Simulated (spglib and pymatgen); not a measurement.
```cif
data_Cs8I24Rb4Y4
_chemical_formula_sum 'Cs8 Rb4 Y4 I24'
_space_group_name_H-M_alt 'Fm-3m'
_space_group_IT_number 225
_space_group_name_Hall '-F 4 2 3'
_cell_length_a 13.04921
_cell_length_b 13.04921
_cell_length_c 13.04921
_cell_angle_alpha 90.000
_cell_angle_beta 90.000
_cell_angle_gamma 90.000
loop_
_atom_site_label
_atom_site_type_symbol
_atom_site_symmetry_multiplicity
_atom_site_Wyckoff_symbol
_atom_site_fract_x
_atom_site_fract_y
_atom_site_fract_z
_atom_site_occupancy
Cs1 Cs 8 c 0.25000 0.25000 0.25000 1
Rb1 Rb 4 b 0.50000 0.50000 0.50000 1
Y1 Y 4 a 0.00000 0.00000 0.00000 1
I1 I 24 e 0.00000 0.00000 0.23204 1
```

**Question.** Treat the ions as point charges Cs +1, Rb +1, Y +3, I -1: what are the Madelung potentials and the lattice sum per formula unit?

**Answer.** Ewald energy -61.58 eV per Cs2RbYI6 (-5941 kJ/mol). Potentials: Cs (8c) -5.93 V, Rb (4b) -8.46 V, Y (4a) -19.15 V, I (24e) 7.57 V (zero of potential: the cell average). This is the point-charge term alone, without repulsion, polarisation or covalency.

The structure is the DFT-relaxed one (GGA, GGA+U or r2SCAN) of Materials Project entry mp-1112507. Analysis: spglib and pymatgen, 0.01 Å.
